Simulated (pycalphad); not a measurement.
An equivalent pycalphad script:

```python
from pycalphad import Database, equilibrium, calculate, variables as v
import numpy as np
db = Database('COST507.tdb')
comps = ['AL', 'CE', 'VA']
phases = ['AL11_CEND3H', 'AL11_CEND3L', 'AL2_CEND', 'AL3_CEND', 'AL_CEND', 'AL_CEND3H', 'AL_CEND3L', 'BCC_A2', 'FCC_A1', 'LIQUID']
eq = equilibrium(db, comps, phases, {v.X('CE'): 0.428, v.T: np.arange(1750, 499, -40), v.P: 101325, v.N: 1}, output=['HM', 'SM'])
```

Source of the numbers: pycalphad with the COST 507 light-alloy database (1999); pressure 1 atm. These are 1990s assessments: newer ones move some temperatures and phases. Amounts are mole fractions of atoms. Kinetics are ignored, which matters at the lower temperatures.

Results at three of the temperatures:

```
T = 1310.00 K, P = 101325 Pa, N = 1 mol of atoms
G = -119687 J/mol, H = -10795 J/mol, S = 83.12 J/(mol K)  (SER reference)
chemical potentials (J/mol): Al -110452, Ce -132029
phase             fraction      x(Al)      x(Ce)
AL2_CEND            0.6355     0.6667     0.3333
LIQUID              0.3645     0.4070     0.5930
```

```
T = 830.00 K, P = 101325 Pa, N = 1 mol of atoms
G = -84852 J/mol, H = -33232 J/mol, S = 62.19 J/(mol K)  (SER reference)
chemical potentials (J/mol): Al -87993, Ce -80654
phase             fraction      x(Al)      x(Ce)
AL_CEND             0.5680     0.5000     0.5000
AL2_CEND            0.4320     0.6667     0.3333
```

```
T = 590.00 K, P = 101325 Pa, N = 1 mol of atoms
G = -71143 J/mol, H = -40669 J/mol, S = 51.65 J/(mol K)  (SER reference)
chemical potentials (J/mol): Al -78238, Ce -61660
phase             fraction      x(Al)      x(Ce)
AL_CEND             0.5680     0.5000     0.5000
AL2_CEND            0.4320     0.6667     0.3333
```

Changes of the phase set, refined by bisection:

| T (°C) | phases above | phases below |
|---|---|---|
| 1418.0 | liquid | AL2_CEND + liquid |
| 842 ± 1 | AL2_CEND + liquid | AL2_CEND + AL_CEND |

Database names, with the compositions (at.%) that they take in these runs: AL2_CEND: Al 67 Ce 33; AL_CEND: Al 50 Ce 50.
